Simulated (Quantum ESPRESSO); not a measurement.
```yaml
crystal:
  lattice:
    - [4.86870, 0.00000, 0.00000]
    - [0.00000, 4.86870, 0.00000]
    - [0.00000, 0.00000, 9.13758]
  atoms:
    - { symbol: Cs, position: [0.00000, 0.50000, 0.32234] }
    - { symbol: Cs, position: [0.50000, 0.00000, 0.69985] }
    - { symbol: Li, position: [0.50000, 0.00000, 0.07796] }
    - { symbol: Li, position: [0.00000, 0.50000, 0.88704] }
    - { symbol: F, position: [0.00000, 0.50000, 0.69008] }
    - { symbol: Cl, position: [0.50000, 0.00000, 0.33498] }
    - { symbol: Cl, position: [0.00000, 0.00000, 0.99388] }
    - { symbol: Cl, position: [0.50000, 0.50000, 0.99388] }
```
The cell was made here from a computed Materials Project entry: one of 4 Cl replaced by F, cell and atoms relaxed (PBE without dispersion, pw.x of a modified build of Quantum ESPRESSO, symmetry kept). The parent is CsLiCl2 in P4/nmm; whether this form has been observed was not checked. The swapped cell is a model, not a known phase. Stability against distortions was not tested.

A lattice sum over point charges, one formal value an element (Cs +1, Li +1, Cl -1, F -1), with no Sternheimer factor, costs far less than a self-consistent run. Taken along the main axis of each site's self-consistent tensor, it gives:

```csv
site,"V along that axis, point charges (a.u.)"
Cs1 (atom 1),0.001
Cs2 (atom 2),0.000
Li2 (atom 4),-0.035
F (atom 5),0.040
Cl1 (atom 6),0.013
"Cl2 (atoms 7, 8)",0.009
```

How do the values of PBE PAW (JTH datasets; density from pw.x of Quantum ESPRESSO, gradients reconstructed from it by a script) compare?


```
site  Vzz, PAW (a.u.)  PAW over point charges
----  ---------------  ----------------------
Cs1             0.380                       –
Cs2            -0.151                       –
Li2            -0.027                     0.8
F               0.044                     1.1
Cl1             0.177                      13
Cl2             0.109                      12
```
  Cores are frozen. Against all-electron runs on small test molecules, this scheme's |Vzz| missed by +6 % on Li, −6 to +4 % (−29 % in KF) on F, −3 to −9 % on Cl. Cs had no test against all-electron runs. Spin–orbit coupling is left out, a limit on Cs.
